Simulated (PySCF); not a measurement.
Gas-phase reaction: 4 SnCl3 + 2 CCl4 → 4 SnCl4 + C2Cl4

Computed with PySCF (xtb for GFN2) and rigid-rotor harmonic-oscillator thermochemistry at 1 bar. † marks an energy on the PBE0/def2-TZVP geometry and frequencies; other levels use their own. CCSD(T) freezes the core. Open shells (unrestricted): SnCl3 (multiplicity 2); the rest are closed-shell singlets. GFN2 has no spin-polarisation term. Sn: scalar-relativistic def2 core potential, no spin-orbit coupling. SnCl3: computed as isolated molecules; such fragments, hydroxides, amides, oligomers or adducts are transient or little studied in the gas. CCSD(T) isn't extrapolated to the basis-set limit. The harmonic model lacks anharmonicity and excited electronic states, which grow with temperature; levels with a mode under 35 cm⁻¹ are left out. Soft modes under 120 cm⁻¹ make the harmonic entropy rough for SnCl3, SnCl4, C2Cl4.

ΔH° and ΔS° at 298 K: CCSD(T)/def2-SVP† -766 kJ, -212 J/K; GFN2-xTB -220 kJ, -208 J/K; M06-2X/def2-TZVP† -720 kJ, -212 J/K.

Task: With the heat capacities included, give log10 K (1 bar) at 500, 1000, 1200, 2000, 2500 K from CCSD(T)/def2-SVP†, GFN2-xTB, M06-2X/def2-TZVP†.

Result: 
| T (K) | CCSD(T)/def2-SVP† | GFN2-xTB | M06-2X/def2-TZVP† |
|---|---|---|---|
| 500 | 69.0 | 12.2 | 64.2 |
| 1000 | 29.3 | 0.9 | 26.9 |
| 1200 | 22.7 | -0.9 | 20.7 |
| 2000 | 9.6 | -4.4 | 8.5 |
| 2500 | 5.8 | -5.4 | 4.8 |
